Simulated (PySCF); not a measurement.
Gas-phase reaction: 3 SnH2 + 2 HI ⇌ SnI2 + 2 SnH4

Computed with PySCF and rigid-rotor harmonic-oscillator thermochemistry at 1 bar. † marks an energy on the PBE0/def2-TZVP geometry and frequencies; other levels use their own. MP2 freezes the core. All species are closed-shell singlets. B3LYP is the form with VWN-RPA correlation. I, Sn: scalar-relativistic def2 core potential, no spin-orbit coupling. SnH2: computed as isolated molecules; such fragments, hydroxides, amides, oligomers or adducts are transient or little studied in the gas. MP2 isn't extrapolated to the basis-set limit; its ΔH°(298 K) is -486.2 kJ in def2-SVP and -490.1 kJ in def2-TZVPP. The harmonic model lacks anharmonicity and excited electronic states, which grow with temperature; levels with a mode under 35 cm⁻¹ are left out. Soft modes under 120 cm⁻¹ make the harmonic entropy rough for SnI2.

```
level              ΔE electronic, kJ  ΔH°(298 K), kJ  ΔS°(298 K), J/K  ΔG°(2000 K), kJ
-----------------  -----------------  --------------  ---------------  ---------------
B3LYP/def2-TZVP†                -449            -424             -300              155
MP2/def2-SVP†                   -511            -486             -300               94
PBE/def2-SVP                    -483            -459             -298              116
PBE0/def2-QZVP†                 -501            -476             -300              104
PBE0/def2-TZVP                  -501            -476             -300              104
r2SCAN/def2-TZVP†               -518            -494             -300               86
```
ΔH° is lowest at r2SCAN/def2-TZVP† and highest at B3LYP/def2-TZVP†. No reference value is set beside these.
